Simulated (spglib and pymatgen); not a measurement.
**Y₅Ge₃ in P6₃/mcm**

Space group P6₃/mcm (No. 193); a = 8.493 Å, b = 8.493 Å, c = 6.445 Å, α = 90.00°, β = 90.00°, γ = 120.00°

```tsv
atom	site	symmetry	x	y	z
Y	6g	m2m	0.2430	0.2430	0.7500
Y	4d	3.2	0.3333	0.6667	0.0000
Ge	6g	m2m	0.3934	0.3934	0.2500
```

Question: Decompose the zone-centre vibrations into irreducible representations and say which are IR or Raman active.

Answer: Point group 6/mmm, 16 atoms in the primitive cell, 48 modes. Γ = 2A1g + 3A2g + B1g + 2B2g + 3E1g + 5E2g + 3A2u + 3B1u + 2B2u + 5E1u + 3E2u. Acoustic: A2u + E1u. IR active: 2A2u + 4E1u. Raman active: 2A1g + 3E1g + 5E2g. Silent: 3A2g + B1g + 2B2g + 3B1u + 2B2u + 3E2u. (Labels as in phonopy's character tables, standard setting.)

Structure: Materials Project mp-17751, relaxed with DFT. By spglib and pymatgen, symprec 0.01 Å.
